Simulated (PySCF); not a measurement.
Gas-phase reaction: 4 CH2Cl2 + 4 C3H4 (allene) → 2 C2Cl4 + 3 C4H8 (isobutene)

Method: PySCF energies (xtb for GFN2) plus ideal-gas RRHO corrections (1 bar). The comparison is the NASA 1993 polynomial table, which mixes measured and estimated data. † marks an energy on the PBE0/def2-TZVP geometry and frequencies; other levels use their own. MP2 and CCSD(T) freeze the core. 6-31G* has spherical d functions here. All species are closed-shell singlets. B3LYP is the form with VWN-RPA correlation. MP2 isn't extrapolated to the basis-set limit; its ΔH°(298 K) is -594.7 kJ in def2-SVP and -533.0 kJ in def2-TZVPP. CCSD(T) isn't extrapolated to the basis-set limit. The harmonic model lacks anharmonicity and excited electronic states, which grow with temperature; levels with a mode under 35 cm⁻¹ are left out. Internal rotation in C4H8 (isobutene) is treated as a harmonic vibration of one conformer, which makes the entropy rough. Soft modes under 120 cm⁻¹ make the harmonic entropy rough for C2Cl4. The table's entry may be an old estimate for C2Cl4 (not checked at source).

```
level               ΔH°(298 K), kJ  minus table  ΔG°(2500 K), kJ
------------------  --------------  -----------  ---------------
table                       -457.7            -            721.6
B3LYP/6-31G*                -401.5         56.2            757.1
BLYP/def2-TZVP†             -305.4        152.3            855.4
CCSD(T)/def2-SVP†           -529.3        -71.6            631.5
GFN2-xTB                    -645.4       -187.7            475.1
M06-2X/def2-TZVP†           -446.4         11.3            714.4
MP2/def2-SVP†               -594.7       -137.0            566.1
PBE/def2-SVP                -504.5        -46.8            655.6
r2SCAN/def2-TZVP†           -463.4         -5.7            697.4
LDA/def2-TZVP†              -609.5       -151.8            551.3
ωB97X-V/def2-TZVP†          -483.3        -25.6            677.5
```
